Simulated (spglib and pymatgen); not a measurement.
Space group Cmcm (No. 63); a = 5.8993 Å, b = 8.9012 Å, c = 13.2660 Å, α = 90.00°, β = 90.00°, γ = 90.00°

```
atom  site  symmetry       x       y       z
----  ----  --------  ------  ------  ------
Ca      4c       m2m  0.0000  0.3358  0.2500
Al      8d        -1  0.2500  0.2500  0.0000
Si      8f       m..  0.0000  0.0180  0.6326
H       8f       m..  0.0000  0.6626  0.1879
H       8f       m..  0.0000  0.5350  0.0634
O       4c       m2m  0.0000  0.0489  0.2500
O      16h         1  0.2709  0.3815  0.1152
O       8f       m..  0.0000  0.1395  0.0652
O       8f       m..  0.0000  0.6434  0.0521
O       4c       m2m  0.0000  0.6020  0.2500
```

**Question.** List the strongest reflections for Co Kα radiation (λ = 1.79026 Å).

**Answer.** Simulated powder pattern, Co Kα, λ = 1.79026 Å (kinematic, ideal powder, no thermal factors, no anomalous dispersion; the 30 strongest lines at most, above 1 %, up to 2θ = 90°):

```tsv
2θ (°)	I/Imax (%)	hkl
15.51	34	(002)
20.98	52	(110)
22.39	22	(111)
24.50	30	(021)
28.03	63	(022)
31.59	30	(113)
35.33	32	(200)
38.00	100	(114)
38.80	53	(202)
39.34	80	(024)
39.47	68	(130)
42.65	37	(132)
42.70	38	(220)
43.46	19	(221)
46.25	28	(025)
49.23	73	(223)
53.53	23	(043)
60.79	24	(206)
61.78	17	(027)
65.34	18	(008)
65.78	16	(243)
65.98	16	(226)
66.20	18	(330)
69.60	23	(046)
69.73	76	(244)
74.74	35	(400)
79.10	15	(138)
81.25	16	(228)
84.97	18	(260)
87.90	17	(424)
```

Coordinates from mp-733653 of the Materials Project (computed, not measured). By spglib and pymatgen, symprec 0.01 Å.
